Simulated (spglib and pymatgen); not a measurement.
Simulated powder pattern, Co Kα, λ = 1.79026 Å (kinematic, ideal powder, no thermal factors, no anomalous dispersion; the 14 strongest lines at most, above 1 %, up to 2θ = 90°):

```csv
2θ (°),I/Imax (%)
35.35,19
35.83,21
38.83,22
39.89,45
46.21,100
49.32,16
49.33,27
51.37,81
51.49,21
51.77,38
57.50,25
59.91,16
62.95,43
64.48,17
```

Pick the candidate that matches the pattern.
A. MnB4, P2₁/c (No. 14), a = 5.4217 Å, b = 5.3266 Å, c = 5.4550 Å, α = γ = 90.00°, β = 114.82°
B. GaAs, P6₃mc (No. 186), a = b = 3.9936 Å, c = 6.5861 Å, α = β = 90.00°, γ = 120.00°
C. Mn3As2, Cmc2₁ (No. 36), a = 3.4288 Å, b = 13.0518 Å, c = 12.8730 Å, α = β = γ = 90.00°
D. AlAs, P6₃mc (No. 186), a = b = 4.0024 Å, c = 6.5778 Å, α = β = 90.00°, γ = 120.00°

C, Mn3As2, Cmc2₁ (No. 36), a = 3.4288 Å, b = 13.0518 Å, c = 12.8730 Å, α = β = γ = 90.00°

Other candidates: MnB4, DFT-relaxed, Materials Project mp-1106184; AlAs, DFT-relaxed, Materials Project mp-8881; GaAs, DFT-relaxed, Materials Project mp-8883.

The structure is the DFT-relaxed one (GGA, GGA+U or r2SCAN) of Materials Project entry mp-568856. (spglib and pymatgen; tolerance 0.01 Å.)
